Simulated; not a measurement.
DFT, PBE, plane waves, the program's default PAW files: Pt(111) slab of 6 layers, 1x1, C adatom, atoms displaced (Pt6C), unrelaxed, 7 atoms. Basis and mesh were picked for this test and aren't claimed converged.

```
Quantity                                                   Value
------------------------------  --------------------------------
cell                            2.77, 2.77, 22.93 Å; 90, 90, 60°
distance to the nearest atom                      2.01 to 2.73 Å
task                                                single point
k mesh                                                   10×10×1
hamiltonian.xc                                               pbe
kind of files                                                paw
scf.occupations.method                                  gaussian
scf.occupations.width                                     0.1 eV
scf.initial_density.chi_scale                                0.1
output.forces                                               true
binding of workers (--pin)                                   off
k-point pools (--kpoint-pools)                                 1
memory maximum (--max-ram)                                  8GiB
accuracy                                        medium (default)
basis.precision                                   auto (default)
basis.xc_grid                                        2 (default)
scf.eigensolver.kind                              auto (default)
scf.convergence.dr2_threshold                    1e-07 (default)
scf.lower_state_search                           light (default)
k-points after symmetry                                       52
bands at the start                                            67
electrons                                                    112
plane waves at Γ                                            3005
cutoff (eV)                                                  420
FFT grid                                               20×20×160
symmetry operations                                            1
```

One run each.

All on 4 threads. Base settings, kept where nothing else is said: scf.mixing.algorithm = auto (default), scf.mixing.preconditioner = auto (default), scf.algorithm = auto (default) (scf.mixing.beta, scf.mixing.ndim, scf.mixing.q_tf not set). The settings tried:…
- scf.mixing.algorithm = broyden, scf.mixing.preconditioner = kerker, scf.mixing.q_tf = 0.5 1/Å
- scf.mixing.algorithm = anderson
- scf.mixing.preconditioner = kerker
- scf.mixing.algorithm = anderson, scf.mixing.ndim = 1
- scf.mixing.algorithm = broyden, scf.mixing.beta = 0.1
- scf.mixing.preconditioner = none
- scf.mixing.algorithm = broyden, scf.mixing.beta = 1
- scf.mixing.algorithm = broyden, scf.mixing.beta = 0.7
- scf.mixing.preconditioner = ldos
- scf.mixing.algorithm = broyden, scf.mixing.preconditioner = kerker
- scf.mixing.algorithm = broyden, scf.mixing.preconditioner = none
- scf.mixing.preconditioner = local_kerker
- scf.mixing.algorithm = broyden
- scf.mixing.preconditioner = kerker_dos
- scf.mixing.ndim = 4
- scf.mixing.algorithm = broyden, scf.mixing.beta = 0.3
- scf.mixing.algorithm = anderson, scf.mixing.ndim = 16
- scf.mixing.algorithm = anderson, scf.mixing.ndim = 4
- scf.mixing.ndim = 16
- scf.mixing.algorithm = broyden, scf.mixing.preconditioner = kerker, scf.mixing.q_tf = 1.5 1/Å
- scf.algorithm = direct_min
- the base settings
- scf.mixing.algorithm = msr1

### Question
Which settings need the fewest SCF iterations (all cycles of the run, searches included), which the most, and do any fail to converge?

### Answer
Fewest SCF iterations (all cycles of the run, searches included): scf.algorithm = direct_min (11). Most among those that reach the base run's result: scf.mixing.preconditioner = kerker (50); scf.mixing.preconditioner = kerker_dos (45). No count from: scf.mixing.algorithm = anderson, scf.mixing.ndim = 1 (unfinished when stopped at the time that we allowed, after 27 SCF iterations (all cycles of the run, searches included)). All the others converged.

```
setting                                                                                        SCF iterations (all cycles of the run, searches included)  applications of H to a band        end
---------------------------------------------------------------------------------------------  ---------------------------------------------------------  ---------------------------  ---------
scf.algorithm = direct_min                                                                                                                            11                       667244  converged
the base settings                                                                                                                                     15                        88401  converged
scf.mixing.algorithm = msr1                                                                                                                           15                        88401  converged
scf.mixing.algorithm = broyden                                                                                                                        15                       104914  converged
scf.mixing.algorithm = anderson                                                                                                                       15                       107826  converged
scf.mixing.preconditioner = ldos                                                                                                                      15                        88401  converged
scf.mixing.algorithm = broyden, scf.mixing.beta = 0.7                                                                                                 15                        91723  converged
scf.mixing.algorithm = broyden, scf.mixing.beta = 1                                                                                                   15                       104914  converged
scf.mixing.algorithm = anderson, scf.mixing.ndim = 16                                                                                                 15                       103671  converged
scf.mixing.ndim = 16                                                                                                                                  15                        95523  converged
scf.mixing.ndim = 4                                                                                                                                   16                        92447  converged
scf.mixing.algorithm = broyden, scf.mixing.beta = 0.3                                                                                                 19                       103026  converged
scf.mixing.algorithm = anderson, scf.mixing.ndim = 4                                                                                                  21                       152960  converged
scf.mixing.algorithm = broyden, scf.mixing.preconditioner = kerker, scf.mixing.q_tf = 0.5 1/Å                                                         23                       251110  converged
scf.mixing.algorithm = broyden, scf.mixing.beta = 0.1                                                                                                 25                       134022  converged
scf.mixing.algorithm = broyden, scf.mixing.preconditioner = none                                                                                      28                       398793  converged
scf.mixing.preconditioner = local_kerker                                                                                                              31                       217976  converged
scf.mixing.algorithm = broyden, scf.mixing.preconditioner = kerker, scf.mixing.q_tf = 1.5 1/Å                                                         31                       151105  converged
scf.mixing.preconditioner = none                                                                                                                      38                       400915  converged
scf.mixing.algorithm = broyden, scf.mixing.preconditioner = kerker                                                                                    38                       171696  converged
scf.mixing.preconditioner = kerker_dos                                                                                                                45                       191497  converged
scf.mixing.preconditioner = kerker                                                                                                                    50                       207033  converged
```

An iteration's cost differs between solvers, so these counts don't give the time.

Keys are those of the program.
